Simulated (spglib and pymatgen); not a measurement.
```cif
data_Er6I6Ru2
_chemical_formula_sum 'Er6 Ru2 I6'
_space_group_name_H-M_alt 'P21/m'
_space_group_IT_number 11
_space_group_name_Hall '-P 2yb'
_cell_length_a 8.71956
_cell_length_b 4.19635
_cell_length_c 12.14803
_cell_angle_alpha 90.000
_cell_angle_beta 94.297
_cell_angle_gamma 90.000
loop_
_atom_site_label
_atom_site_type_symbol
_atom_site_symmetry_multiplicity
_atom_site_Wyckoff_symbol
_atom_site_fract_x
_atom_site_fract_y
_atom_site_fract_z
_atom_site_occupancy
Er1 Er 2 e 0.25602 0.25000 0.60408 1
Er2 Er 2 e 0.13195 0.75000 0.37404 1
Er3 Er 2 e 0.89933 0.25000 0.18603 1
Ru1 Ru 2 e 0.05245 0.75000 0.59183 1
I1 I 2 e 0.42497 0.25000 0.36597 1
I2 I 2 e 0.14134 0.75000 0.10859 1
I3 I 2 e 0.35547 0.25000 0.86716 1
```

### Question
List the strongest reflections for Cu Kα radiation (λ = 1.54184 Å).

### Answer
Simulated powder pattern, Cu Kα, λ = 1.54184 Å (kinematic, ideal powder, no thermal factors, no anomalous dispersion; the 30 strongest lines at most, above 1 %, up to 2θ = 90°):

```json
[
 {"2θ (°)": "7.30", "I/Imax (%)": "60", "hkl": "(001)"},
 {"2θ (°)": "10.17", "I/Imax (%)": "53", "hkl": "(100)"},
 {"2θ (°)": "12.08", "I/Imax (%)": "8.8", "hkl": "(-1 0 1)"},
 {"2θ (°)": "28.24", "I/Imax (%)": "17", "hkl": "(112)"},
 {"2θ (°)": "29.49", "I/Imax (%)": "50", "hkl": "(004)"},
 {"2θ (°)": "29.59", "I/Imax (%)": "100", "hkl": "(210)"},
 {"2θ (°)": "30.13", "I/Imax (%)": "14", "hkl": "(-2 1 1)"},
 {"2θ (°)": "30.73", "I/Imax (%)": "19", "hkl": "(013)"},
 {"2θ (°)": "30.89", "I/Imax (%)": "15", "hkl": "(211)"},
 {"2θ (°)": "32.01", "I/Imax (%)": "8.9", "hkl": "(104)"},
 {"2θ (°)": "32.44", "I/Imax (%)": "14", "hkl": "(-2 1 2)"},
 {"2θ (°)": "33.25", "I/Imax (%)": "9.5", "hkl": "(-3 0 2)"},
 {"2θ (°)": "35.32", "I/Imax (%)": "11", "hkl": "(302)"},
 {"2θ (°)": "37.11", "I/Imax (%)": "8.3", "hkl": "(005)"},
 {"2θ (°)": "37.72", "I/Imax (%)": "15", "hkl": "(310)"},
 {"2θ (°)": "38.13", "I/Imax (%)": "14", "hkl": "(213)"},
 {"2θ (°)": "38.70", "I/Imax (%)": "10", "hkl": "(114)"},
 {"2θ (°)": "39.61", "I/Imax (%)": "5.8", "hkl": "(303)"},
 {"2θ (°)": "41.10", "I/Imax (%)": "39", "hkl": "(-2 1 4)"},
 {"2θ (°)": "41.54", "I/Imax (%)": "7.5", "hkl": "(400)+(312)"},
 {"2θ (°)": "41.66", "I/Imax (%)": "12", "hkl": "(-4 0 1)"},
 {"2θ (°)": "43.11", "I/Imax (%)": "32", "hkl": "(020)+(015)"},
 {"2θ (°)": "43.41", "I/Imax (%)": "9.1", "hkl": "(214)"},
 {"2θ (°)": "52.13", "I/Imax (%)": "6.0", "hkl": "(-3 1 5)"},
 {"2θ (°)": "53.10", "I/Imax (%)": "19", "hkl": "(024)"},
 {"2θ (°)": "56.91", "I/Imax (%)": "5.9", "hkl": "(322)"},
 {"2θ (°)": "57.62", "I/Imax (%)": "6.7", "hkl": "(017)"},
 {"2θ (°)": "61.50", "I/Imax (%)": "7.2", "hkl": "(-4 2 1)"},
 {"2θ (°)": "70.75", "I/Imax (%)": "8.2", "hkl": "(230)"},
 {"2θ (°)": "77.67", "I/Imax (%)": "6.0", "hkl": "(-2 3 4)"}
]
```

Structure: Materials Project mp-1213004, relaxed with DFT. By spglib and pymatgen, symprec 0.01 Å.
